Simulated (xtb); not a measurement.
Job for xtb: GFN2-xTB on CH4BBrO (SMILES CB(O)Br).

```
$ xtb mol.xyz --gfn 2 --sp --chrg 0 --uhf 0
8

C     -1.04811614     0.09995051    -0.02177454
B      0.50563965     0.02462524     0.00845124
O      1.16415815    -1.14848128     0.06006777
Br     1.56644719     1.68326945    -0.02969802
H     -1.39001009     0.61690851    -0.92209708
H     -1.50160532    -0.89140815     0.00805016
H     -1.42154344     0.68431952     0.82298791
H      2.12503000    -1.06918381     0.07401257
```

Give the final energy of this run.

-13.6417 hartree.
